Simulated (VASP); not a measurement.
# Driving VASP from ASE on BW, part 4 of 4

Do ASE scripts that read BW from different structure formats give one answer, and do several routes find one equilibrium volume? All runs use PBEsol. Left out of this account: 1 further run (fields: a reference on another mesh). The start is a cell from a database of measured crystal structures.

VASP 6.6.1; PBEsol; plane waves and PAW (B, W).

So far. Step 4 (Full relaxation (PBEsol, through ASE)): It ends with a largest force of 0.005 eV/Å and a pressure of 0.01 GPa. Step 5 (Equation of state by an ASE loop (PBEsol)): The fitted volume lies +1.00 % from the relaxed one.

### Step 6. Relaxation driven by ASE (PBEsol)

Here ASE drives the relaxation and calls VASP for forces and stress at each step.

Contents of run.py:

```python
import numpy as np
from ase.calculators.vasp import Vasp
from ase import Atoms
from ase.optimize import BFGS
from ase.filters import FrechetCellFilter

atoms = Atoms(['B', 'B', 'B', 'B', 'W', 'W', 'W', 'W'],
              cell=[[0.0, -3.115, 0.0], [-3.115, 0.0, 0.0], [1.5575, -1.5575, -8.465]],
              scaled_positions=[[0.352, 0.648, 0.296], [0.102, 0.398, 0.796], [0.398, 0.102, 0.204], [0.648, 0.352, 0.704], [0.197, 0.803, 0.606], [0.947, 0.553, 0.106], [0.553, 0.947, 0.894], [0.803, 0.197, 0.394]],
              pbc=True)

calc = Vasp(
    xc='pbesol',
    pp='PBE',
    prec='Accurate',
    encut=420,
    ediff=1e-06,
    nelm=100,
    ismear=-1,
    sigma=0.05,
    lreal=False,
    algo='Normal',
    nbands=26,
    lasph=True,
    lorbit=11,
    lwave=False,
    lcharg=False,
    kpar=8,
    isif=2,
    pp_version='64',
    setups={'B': '', 'W': ''},
    kpts=(10, 10, 10),
    gamma=True,
    txt='vasp.out',
)
atoms.calc = calc

BFGS(FrechetCellFilter(atoms)).run(fmax=0.02, steps=30)
print("cell (A, degrees):", np.round(atoms.cell.cellpar(), 4))
print("volume (A^3):", round(atoms.get_volume(), 4))
print("energy (eV):", round(atoms.get_potential_energy(), 6))
print("Fermi level (eV):", round(calc.get_fermi_level(), 4))
print("forces (eV/A):")
print(np.round(atoms.get_forces(), 4))
print("stress (GPa, Voigt, tension positive):", np.round(atoms.get_stress() * 160.21766, 3))
```

Potentials, in the order of the species: B and W (PBE family, release 64).

Command:

```
$ export ASE_VASP_COMMAND="mpirun -np 8 vasp_std"
$ python run.py
```

The program printed:

```text
Step     Time          Energy          fmax
BFGS:    0 --:--:--      -86.553258        2.106352
BFGS:    1 --:--:--      -86.789914        1.565548
BFGS:    2 --:--:--      -87.080150        0.504883
BFGS:    3 --:--:--      -87.104832        0.374822
BFGS:    4 --:--:--      -87.116192        0.189328
BFGS:    5 --:--:--      -87.117604        0.155636
BFGS:    6 --:--:--      -87.118174        0.126827
BFGS:    7 --:--:--      -87.118826        0.086637
BFGS:    8 --:--:--      -87.119619        0.056683
BFGS:    9 --:--:--      -87.120079        0.054479
BFGS:   10 --:--:--      -87.120270        0.051926
BFGS:   11 --:--:--      -87.120408        0.042159
BFGS:   12 --:--:--      -87.120579        0.026719
BFGS:   13 --:--:--      -87.120706        0.018461
cell (A, degrees): [  3.1177   3.1177   8.709  100.3111  79.6889  90.    ]
volume (A^3): 81.8951
energy (eV): -87.110272
Fermi level (eV): 9.4205
forces (eV/A):
[[-0.      0.      0.0117]
 [-0.      0.      0.0117]
 [ 0.     -0.     -0.0117]
 [ 0.     -0.     -0.0117]
 [ 0.     -0.     -0.0185]
 [ 0.     -0.     -0.0185]
 [-0.      0.      0.0185]
 [-0.      0.      0.0185]]
stress (GPa, Voigt, tension positive): [-0.078 -0.078  0.074 -0.    -0.    -0.   ]
```

It took 4.4 min on 8 MPI ranks of Intel Xeon 6975P-C (Granite Rapids), shared host; peak memory 2.2 GiB.

ASE turned this into the INCAR:

```
ENCUT = 420.000000
SIGMA = 0.050000
EDIFF = 1.00e-06
ALGO = Normal
GGA = PS
PREC = Accurate
ISIF = 2
ISMEAR = -1
KPAR = 8
LORBIT = 11
NBANDS = 26
NELM = 100
LASPH = .TRUE.
LCHARG = .FALSE.
LWAVE = .FALSE.
LREAL = .FALSE.
```

The KPOINTS that ASE wrote:

```
KPOINTS created by Atomic Simulation Environment
0
Gamma
10 10 10
0 0 0
```

VASP's own log, vasp.out (the last of its runs):

```text
[... set-up lines as in an earlier step ...]
 entering main loop
       N       E                     dE             d eps       ncg     rms          rms(c)
DAV:   1     0.884041737305E+02    0.88404E+02   -0.14537E+04  5304   0.107E+03
DAV:   2    -0.834330077910E+02   -0.17184E+03   -0.16466E+03  6386   0.280E+02
DAV:   3    -0.947363159807E+02   -0.11303E+02   -0.10962E+02  7616   0.580E+01
DAV:   4    -0.950202965998E+02   -0.28398E+00   -0.28157E+00  7152   0.933E+00
DAV:   5    -0.950275365589E+02   -0.72400E-02   -0.72235E-02  7512   0.130E+00    0.615E+01
DAV:   6    -0.875240548253E+02    0.75035E+01   -0.32014E+01  7160   0.245E+01    0.255E+01
DAV:   7    -0.871816800958E+02    0.34237E+00   -0.33413E+00  7072   0.970E+00    0.714E+00
DAV:   8    -0.871251568539E+02    0.56523E-01   -0.11042E-01  6662   0.194E+00    0.525E-01
DAV:   9    -0.871209211713E+02    0.42357E-02   -0.14895E-02  6888   0.586E-01    0.149E-01
DAV:  10    -0.871207148742E+02    0.20630E-03   -0.15463E-03  6604   0.213E-01    0.269E-02
DAV:  11    -0.871207066598E+02    0.82144E-05   -0.20574E-04  6632   0.792E-02    0.101E-02
DAV:  12    -0.871207073955E+02   -0.73572E-06   -0.14170E-05  7358   0.185E-02    0.469E-03
DAV:  13    -0.871207062131E+02    0.11824E-05   -0.10021E-05  5974   0.142E-02    0.122E-03
DAV:  14    -0.871207061867E+02    0.26459E-07   -0.32514E-07  3380   0.423E-03
   1 F= -.87120706E+02 E0= -.87110272E+02  d E =-.208691E-01
```

OUTCAR, selected parts (step 6):

```text
   ENCUT  =  420.0 eV  30.87 Ry    5.56 a.u.   5.21  5.21 14.55*2*pi/ulx,y,z

   NELECT =      36.0000    total number of electrons

 E-fermi :   9.4205

 k-point     1 :       0.0000    0.0000    0.0000
  band No.  band energies     occupation
    ...
     14       6.1709      2.00000
     15       8.3021      2.00000
     16       8.3021      2.00000
     17       8.6552      2.00000
     18       9.3330      1.70407
     19       9.4953      0.36590
     20       9.4953      0.36590
     21       9.5903      0.06477
     22      10.0221      0.00001
     23      10.5014      0.00000
    ...

  Total        0.0400527      0.0400527     -0.0379339      0.0000000     -0.0000000      0.0000000
  in kB        0.7835824      0.7835824     -0.7421306      0.0000000     -0.0000000      0.0000000
  external PRESSURE =       0.2750114 kB  Pullay stress =       0.0000000 kB

 POSITION                                       TOTAL-FORCE (eV/Angst)
 -----------------------------------------------------------------------------------
     -1.55885     -1.55885     -2.63423        -0.000000      0.000000      0.011721
     -0.00000     -1.55885     -6.84692        -0.000000      0.000000      0.011721
     -0.00000     -1.55885     -1.57846         0.000000     -0.000000     -0.011721
     -0.00000     -3.11770     -5.79115         0.000000     -0.000000     -0.011721
     -1.55885     -1.55885     -5.10386         0.000000     -0.000000     -0.018548
     -1.55885     -3.11770     -0.89117         0.000000     -0.000000     -0.018548
     -1.55885     -3.11770     -7.53421        -0.000000      0.000000      0.018548
     -0.00000     -3.11770     -3.32152        -0.000000      0.000000      0.018548
 -----------------------------------------------------------------------------------
    total drift:                                0.000000     -0.000000     -0.000000

  FREE ENERGIE OF THE ION-ELECTRON SYSTEM (eV)
  ---------------------------------------------------
  free  energy   TOTEN  =       -87.1207061867 eV

  energy  without entropy=      -87.0998371245  energy(sigma->0) =      -87.11027166

[... 4 parts as in an earlier step ...]

[... 12 further parts left out ...]
```

This step gave:

```
optimizer steps   : 13
volume after bfgs : 10.24 Å³/atom
```

### Step 7. A single point (PBEsol, through ASE), changed input

A single point gives energy, forces and stress at these settings. Some settings are moved from the usual, to see what they do.

Changes to run.py since step 6:

```diff
@@ -3,4 +3,3 @@
 from ase import Atoms
-from ase.optimize import BFGS
-from ase.filters import FrechetCellFilter
+from ase.dft.bandgap import bandgap
 
@@ -20,3 +19,3 @@
     sigma=0.05,
-    lreal=False,
+    lreal='Auto',
     algo='Normal',
@@ -37,5 +36,2 @@
 
-BFGS(FrechetCellFilter(atoms)).run(fmax=0.02, steps=30)
-print("cell (A, degrees):", np.round(atoms.cell.cellpar(), 4))
-print("volume (A^3):", round(atoms.get_volume(), 4))
 print("energy (eV):", round(atoms.get_potential_energy(), 6))
@@ -45 +41,3 @@
 print("stress (GPa, Voigt, tension positive):", np.round(atoms.get_stress() * 160.21766, 3))
+gap, p1, p2 = bandgap(calc, direct=False)
+print("gap on the mesh (eV):", round(gap, 4))
```

The program printed:

```text
energy (eV): -86.542057
Fermi level (eV): 9.3137
forces (eV/A):
[[-0.      0.     -2.1057]
 [-0.      0.     -2.1057]
 [ 0.     -0.      2.1057]
 [ 0.     -0.      2.1057]
 [ 0.     -0.      0.6235]
 [ 0.     -0.      0.6235]
 [-0.      0.     -0.6235]
 [-0.      0.     -0.6235]]
stress (GPa, Voigt, tension positive): [-0.926 -0.926 -6.038 -0.    -0.    -0.   ]
gap on the mesh (eV): 0.0
```

Elapsed: 35 s, on 8 MPI ranks; peak memory 2 GiB; 3.9 min of CPU time.

The INCAR that ASE wrote:

```
ENCUT = 420.000000
SIGMA = 0.050000
EDIFF = 1.00e-06
ALGO = Normal
GGA = PS
PREC = Accurate
ISIF = 2
ISMEAR = -1
KPAR = 8
LORBIT = 11
NBANDS = 26
NELM = 100
LASPH = .TRUE.
LCHARG = .FALSE.
LWAVE = .FALSE.
LREAL = Auto
```

The KPOINTS that ASE wrote:

```
KPOINTS created by Atomic Simulation Environment
0
Gamma
10 10 10
0 0 0
```

vasp.out:

```text
[banner, memory and clock lines left out]
running    8 mpi-ranks, on    1 nodes
 distrk:  each k-point on    1 cores,    8 groups
 distr:  one band on    1 cores,    1 groups

 POSCAR found type information on POSCAR B W
 POSCAR found :  2 types and       8 ions
 [... a notice as in an earlier step ...]

|                                                                             |
|               ----> ADVICE to this user running VASP <----                  |
|                                                                             |
|     You have a (more or less) 'small supercell' and for smaller cells       |
|     it is recommended to use the reciprocal-space projection scheme!        |
|     The real-space optimization is not efficient for small cells and it     |
|     is also less accurate ...                                               |
|     Therefore, set LREAL=.FALSE. in the INCAR file.                         |
|                                                                             |

 [... a notice as in an earlier step ...]

 LDA part: xc-table for (Slater+PW92), standard interpolation
 POSCAR, INCAR and KPOINTS ok, starting setup
 FFT: planning ... GRIDC
 FFT: planning ... GRID_SOFT
 FFT: planning ... GRID
 WAVECAR not read
 entering main loop
       N       E                     dE             d eps       ncg     rms          rms(c)
DAV:   1     0.913745671492E+02    0.91375E+02   -0.14596E+04  5304   0.107E+03
DAV:   2    -0.829918144654E+02   -0.17437E+03   -0.16644E+03  6292   0.283E+02
DAV:   3    -0.951819130434E+02   -0.12190E+02   -0.11814E+02  7680   0.603E+01
DAV:   4    -0.954729825461E+02   -0.29107E+00   -0.28881E+00  7190   0.932E+00
DAV:   5    -0.954803389435E+02   -0.73564E-02   -0.73450E-02  7590   0.133E+00    0.607E+01
DAV:   6    -0.868920584590E+02    0.85883E+01   -0.38855E+01  7086   0.272E+01    0.247E+01
DAV:   7    -0.866206366846E+02    0.27142E+00   -0.39923E+00  7194   0.107E+01    0.760E+00
DAV:   8    -0.865587909098E+02    0.61846E-01   -0.12731E-01  6586   0.209E+00    0.635E-01
DAV:   9    -0.865547315777E+02    0.40593E-02   -0.13907E-02  7008   0.580E-01    0.141E-01
DAV:  10    -0.865545344741E+02    0.19710E-03   -0.19683E-03  6674   0.229E-01    0.420E-02
DAV:  11    -0.865545182337E+02    0.16240E-04   -0.32343E-04  6528   0.876E-02    0.258E-02
DAV:  12    -0.865545149661E+02    0.32676E-05   -0.98934E-06  7110   0.180E-02    0.491E-03
DAV:  13    -0.865545141149E+02    0.85117E-06   -0.45461E-06  6190   0.987E-03
   1 F= -.86554514E+02 E0= -.86542057E+02  d E =-.249138E-01
```

From OUTCAR (step 7):

```text
   NELECT =      36.0000    total number of electrons

 E-fermi :   9.3137

 k-point     1 :       0.0000    0.0000    0.0000
  band No.  band energies     occupation
    ...
     13       5.5602      2.00000
     14       5.9708      2.00000
     15       8.2149      2.00000
     16       8.2149      2.00000
     17       8.7321      1.99998
     18       9.4507      0.12122
     19       9.5844      0.00886
     20       9.6567      0.00210
     21       9.6567      0.00210
     22       9.9615      0.00000
    ...

  Total        0.4746968      0.4746968      3.0952617      0.0000000     -0.0000000      0.0000000
  in kB        9.2594216      9.2594216     60.3760773      0.0000000     -0.0000000      0.0000000
  external PRESSURE =      26.2983069 kB  Pullay stress =       0.0000000 kB

 POSITION                                       TOTAL-FORCE (eV/Angst)
 -----------------------------------------------------------------------------------
     -1.55750     -1.55750     -2.50564        -0.000000      0.000000     -2.105676
     -0.00000     -1.55750     -6.73814        -0.000000      0.000000     -2.105676
      0.00000     -1.55750     -1.72686         0.000000     -0.000000      2.105676
      0.00000     -3.11500     -5.95936         0.000000     -0.000000      2.105676
     -1.55750     -1.55750     -5.12979         0.000000     -0.000000      0.623500
     -1.55750     -3.11500     -0.89729         0.000000     -0.000000      0.623500
     -1.55750     -3.11500     -7.56771        -0.000000      0.000000     -0.623500
     -0.00000     -3.11500     -3.33521        -0.000000      0.000000     -0.623500
 -----------------------------------------------------------------------------------
    total drift:                                0.000000     -0.000000      0.000000

  FREE ENERGIE OF THE ION-ELECTRON SYSTEM (eV)
  ---------------------------------------------------
  free  energy   TOTEN  =       -86.5545141149 eV

  energy  without entropy=      -86.5296003435  energy(sigma->0) =      -86.54205723

[... 9 parts as in an earlier step ...]

[... 8 further parts left out ...]
```

Numbers from this step:

```yaml
scf_cycles: 13
free_energy_toten: -86.5545 eV
energy_at_zero_smearing: -86.5421 eV
fermi_energy: 9.314 eV
pressure: 2.630 GPa
```

Force by atom:

| atom | x (eV/Å) | y (eV/Å) | z (eV/Å) | size |
| --- | --- | --- | --- | --- |
| B1 | 0.00 | 0.00 | -2.11 | 2.11 |
| B2 | 0.00 | 0.00 | -2.11 | 2.11 |
| B3 | 0.00 | 0.00 | 2.11 | 2.11 |
| B4 | 0.00 | 0.00 | 2.11 | 2.11 |
| W5 | 0.00 | 0.00 | 0.62 | 0.62 |
| W6 | 0.00 | 0.00 | 0.62 | 0.62 |
| W7 | 0.00 | 0.00 | -0.62 | 0.62 |
| W8 | 0.00 | 0.00 | -0.62 | 0.62 |

Against the sound run “A single point (PBEsol, through ASE)”, the energy at zero smearing moves by -0.2 meV an atom, the pressure by -0.00 GPa and the Fermi level by +0.00 eV.

### Step 8. The runs together

| run | atoms | mesh | energy (eV/atom) | pressure (GPa) |
| --- | --- | --- | --- | --- |
| ASE, structure read from a POSCAR | 8 | 10×10×10 | -10.81760 | 2.633 |
| ASE, structure read from a CIF with its space group | 16 | 9×9×2 | -10.81953 | 2.621 |

### Step 9. Outcome

| Property | Result |
| --- | --- |
| energy, ASE, structure read from a POSCAR | -10.81760 eV/atom |
| energy, ASE, structure read from a CIF with its space group | -10.81953 eV/atom |
| volume from VASP's own relaxation | 10.24 Å³/atom |
| volume from the fit of the ASE volume loop | 10.34 Å³/atom |
| volume from BFGS in ASE | 10.24 Å³/atom |

With the structure read from a CIF with its space group, ASE's run differs from the first script by -1.9 meV an atom, on the larger cell and its own mesh. The routes to the equilibrium volume agree within 1.01 %. VASP's relaxation keeps the plane waves of its start, while ASE starts VASP afresh at each cell, and a loop at fixed shape can't relax anything but the volume.

[Lines on the potential files, build, host, timing and source positions are cut from VASP's logs without a mark.]

[Logs are printed without paths, hosts, clocks, repeated set-up lines and the standing remarks that a program may print on its own settings, such as how far it seeks lower states.]

[Hosts, paths, dates, database ids (printed as entryN), source tags and the programs' standing remarks are cut or masked in the printed files.]

[A measured line is paired with the nearest computed mode of its activity, which favours agreement.]

[In band tables of VASP the shares of atoms and orbitals are scaled to a sum of 1 inside the atoms' spheres.]
